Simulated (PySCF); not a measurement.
difluoro(methoxymethyl)borane (C₂H₅BF₂O), SMILES COCB(F)F. Atoms are numbered in the order given.

```xyz
11

C     -0.0776     2.5989     0.0000
O      0.4166     1.2873     0.0000
C     -0.6003     0.3232     0.0000
B     -0.0129    -1.1297     0.0000
F     -0.8390    -2.1667     0.0000
F      1.2797    -1.3816     0.0000
H      0.7832     3.2825     0.0000
H     -0.6976     2.8067     0.8968
H     -0.6976     2.8067    -0.8968
H     -1.2777     0.4281     0.8809
H     -1.2777     0.4281    -0.8809
```

Geometry: r2SCAN-D4/def2-SVP. One conformer was computed; it need not be the lowest.

Computed with PBE/pcSseg-1 run with PySCF.

GIAO shieldings, no solvent; atoms listed in one row are averaged. δ = σ(ref) − σ: ¹³C against TMS (σ = 182.0 ppm); ¹⁷O against H2O (σ = 334.3 ppm); ¹¹B against BF3 (σ = 83.9 ppm); ¹⁹F against CFCl3 (σ = 133.6 ppm); ¹H against TMS (σ = 31.49 ppm), references at their B3LYP-D3(BJ)/def2-TZVP geometries, non-relativistic.

```json
[
 {"nucleus": "¹³C", "atoms": "C1", "count": "1", "δ (ppm)": "67.3"},
 {"nucleus": "¹³C", "atoms": "C3", "count": "1", "δ (ppm)": "65.2"},
 {"nucleus": "¹⁷O", "atoms": "O2", "count": "1", "δ (ppm)": "15.4"},
 {"nucleus": "¹¹B", "atoms": "B4", "count": "1", "δ (ppm)": "16.9"},
 {"nucleus": "¹⁹F", "atoms": "F6", "count": "1", "δ (ppm)": "-85.1"},
 {"nucleus": "¹⁹F", "atoms": "F5", "count": "1", "δ (ppm)": "-98.9"},
 {"nucleus": "¹H", "atoms": "H7, H8, H9", "count": "3", "δ (ppm)": "3.61"},
 {"nucleus": "¹H", "atoms": "H10, H11", "count": "2", "δ (ppm)": "3.52"}
]
```
